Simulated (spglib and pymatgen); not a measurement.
A powder of YbSi2 is tetragonal.

Simulated powder pattern, Cu Kα, λ = 1.54184 Å (kinematic, ideal powder, no thermal factors, no anomalous dispersion; the 18 strongest lines at most, above 1 %, up to 2θ = 90°):

| 2θ (°) | I/Imax (%) |
|---|---|
| 22.07 | 47 |
| 26.30 | 22 |
| 28.96 | 51 |
| 32.81 | 100 |
| 39.52 | 37 |
| 42.89 | 31 |
| 48.75 | 13 |
| 50.70 | 11 |
| 51.01 | 15 |
| 51.96 | 17 |
| 52.58 | 20 |
| 59.73 | 22 |
| 62.27 | 10 |
| 68.79 | 6.3 |
| 69.58 | 14 |
| 71.42 | 5.9 |
| 72.19 | 21 |
| 77.33 | 8.9 |

### Question
Assign Miller indices and find the cell.

### Answer
Centring I, a = b = 4.2173 Å, c = 13.5548 Å, α = β = γ = 90.00°. Lines: 22.07° (101), 26.30° (004), 28.96° (103), 32.81° (112), 39.52° (105), 42.89° (200), 48.75° (211), 50.70° (116), 51.01° (204), 51.96° (107), 52.58° (213), 59.73° (215), 62.27° (220), 68.79° (224), 69.58° (217), 71.42° (208), 72.19° (312), 77.33° (1 1 10). The structure behind the pattern has space group I4₁/amd, origin choice 1 (No. 141); the lines alone need not fix it.

Structure: Materials Project mp-1077404, relaxed with DFT. Worked out with spglib and pymatgen to 0.01 Å.
